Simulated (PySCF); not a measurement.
Gas-phase reaction: Ge3H8 + SiH4 + 2 SiH3 = 3 H3SiGeH3

Energies from PySCF, thermal terms from the rigid-rotor harmonic-oscillator model, ideal gas at 1 bar. † marks an energy on the PBE0/def2-TZVP geometry and frequencies; other levels use their own. MP2 freezes the core. 6-31G* has spherical d functions here. Open shells (unrestricted): SiH3 (multiplicity 2); the rest are closed-shell singlets. B3LYP is the form with VWN-RPA correlation. Ge: all electrons, no relativistic terms. MP2 isn't extrapolated to the basis-set limit.

```tsv
level	ΔH°(298 K), kJ
B3LYP/def2-TZVP†	[?]
BLYP/def2-TZVP†	[?]
HF/6-31G*	-214
M06-2X/def2-TZVP†	-277
MP2/def2-SVP†	[?]
MP2/def2-TZVPP†	-284
PBE/def2-SVP	-292
PBE/def2-TZVP†	[?]
PBE0/def2-QZVP†	-290
PBE0/def2-SVP†	-292
r2SCAN/def2-TZVP†	-280
```

Q: What belongs in the gaps?

A: 
- B3LYP/def2-TZVP†, ΔH°(298 K), kJ: -278
- BLYP/def2-TZVP†, ΔH°(298 K), kJ: -270
- MP2/def2-SVP†, ΔH°(298 K), kJ: -269
- PBE/def2-TZVP†, ΔH°(298 K), kJ: -290
